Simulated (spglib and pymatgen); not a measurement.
# Lu(BRh)4 structure problem

Lu(BRh)$_{4}$: tetragonal, a = 7.5167 Å, b = 7.5167 Å, c = 14.8961 Å, α = 90.00°, β = 90.00°, γ = 90.00°.

Problem. Compute d for (3 1 -1) and (3 -1 1) and their interplanar angle.

Solution. d(3 1 -1) = 2.347 Å, d(3 -1 1) = 2.347 Å, angle between normals 40.9°; both lie in the zone [0 -1 -1].

Problem. Give the spacings of the planes (3 -1 1) and (0 3 -1) and the angle between them.

Solution. d(3 -1 1) = 2.347 Å, d(0 3 -1) = 2.471 Å, angle between normals 109.5°; both lie in the zone [-2 3 9].

Problem. Compute d for (1 0 -1) and (0 2 -1) and their interplanar angle.

Solution. d(1 0 -1) = 6.711 Å, d(0 2 -1) = 3.644 Å, angle between normals 83.7°; both lie in the zone [212].

Structure: Materials Project mp-1006099, relaxed with DFT. (spglib and pymatgen; tolerance 0.01 Å.)
